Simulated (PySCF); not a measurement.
Gas-phase reaction: BF3 + 4 BO → B3O3F3 + B2O

Energies from PySCF, thermal terms from the rigid-rotor harmonic-oscillator model, ideal gas at 1 bar. The comparison is the NASA 1993 polynomial table, which mixes measured and estimated data. After a fit of one offset per element over all species, the range-separated, M06-2X, PBE0/def2-QZVP and CCSD(T)/def2-TZVPP enthalpies, where run, lie to one side of the table for BO (+18 kJ/mol), B3O3F3 (-22 kJ/mol), B2O (+77 kJ/mol): a fault of the table's entry, another state or a shared error of the levels is possible; this was not checked at source. S°(298 K) at PBE0/def2-TZVP differs from the NASA 1993 table for B2O (+19 J/mol/K); whether the harmonic model or the table's entry is off was not settled. † marks an energy on the PBE0/def2-TZVP geometry and frequencies; other levels use their own. MP2 freezes the core. 6-31G* has spherical d functions here. Open shells (unrestricted): BO (multiplicity 2); the rest are closed-shell singlets. B3LYP is the form with VWN-RPA correlation. MP2 isn't extrapolated to the basis-set limit; its ΔH°(298 K) is -1015.0 kJ in def2-SVP and -1055.8 kJ in def2-TZVPP. The harmonic model lacks anharmonicity and excited electronic states, which grow with temperature; levels with a mode under 35 cm⁻¹ are left out. Strong static correlation: B2O. Soft modes under 120 cm⁻¹ make the harmonic entropy rough for B2O. The table's entry may be an old estimate for BO, B3O3F3, B2O (not checked at source).

log10 K (1 bar standard state):

| T (K) | table | B3LYP/6-31G* | MP2/def2-SVP† | PBE/def2-TZVP† | PBE0/def2-QZVP† | PBE0/def2-TZVP |
|---|---|---|---|---|---|---|
| 500 | 92.3 | 90.3 | 81.0 | 82.6 | 89.5 | 90.1 |
| 600 | 72.6 | 71.0 | 63.4 | 64.7 | 70.5 | 70.9 |
| 800 | 48.0 | 46.9 | 41.4 | 42.4 | 46.7 | 47.1 |
| 1000 | 33.4 | 32.6 | 28.3 | 29.1 | 32.5 | 32.8 |
| 1600 | 11.5 | 11.3 | 8.9 | 9.4 | 11.5 | 11.7 |
Ten kJ in ΔG° is worth 1.04 decades in K at 500 K and 0.33 at 1600 K.
